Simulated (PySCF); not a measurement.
Gas-phase reaction: ZrOCl2 + HCl = ZrCl3OH

Computed with PySCF and rigid-rotor harmonic-oscillator thermochemistry at 1 bar. † marks an energy on the PBE0/def2-TZVP geometry and frequencies; other levels use their own. CCSD(T) freezes the core. All species are closed-shell singlets. B3LYP is the form with VWN-RPA correlation. Zr: scalar-relativistic def2 core potential, no spin-orbit coupling. ZrOCl2, ZrCl3OH: computed as isolated molecules; such fragments, hydroxides, amides, oligomers or adducts are transient or little studied in the gas. CCSD(T) isn't extrapolated to the basis-set limit; its ΔH°(298 K) is -307.3 kJ in def2-SVP and -294.1 kJ in def2-TZVPP. The harmonic model lacks anharmonicity and excited electronic states, which grow with temperature; levels with a mode under 35 cm⁻¹ are left out. Soft modes under 120 cm⁻¹ make the harmonic entropy rough for ZrOCl2, ZrCl3OH. Warning, large T1 diagnostic: ZrOCl2 (CCSD(T)/def2-SVP†).

| level | ΔE electronic, kJ | ΔH°(298 K), kJ | ΔS°(298 K), J/K | ΔG°(1800 K), kJ |
|---|---|---|---|---|
| B3LYP/def2-TZVP† | -304 | -294 | -144 | -54 |
| CCSD(T)/def2-SVP† | -317 | -307 | -144 | -67 |
| CCSD(T)/def2-TZVPP† | -304 | -294 | -144 | -54 |
| PBE/def2-SVP | -314 | -304 | -144 | -63 |
| PBE/def2-TZVP† | -294 | -284 | -144 | -44 |
| PBE0/def2-QZVP† | -308 | -299 | -144 | -59 |
| PBE0/def2-SVP† | -330 | -320 | -144 | -80 |
| PBE0/def2-TZVP | -311 | -301 | -144 | -61 |
| ωB97M-V/def2-TZVP† | -319 | -309 | -144 | -69 |
| ωB97X-V/def2-TZVP† | -316 | -306 | -144 | -66 |
ΔH° is lowest at PBE0/def2-SVP† and highest at PBE/def2-TZVP†. No reference value is set beside these.
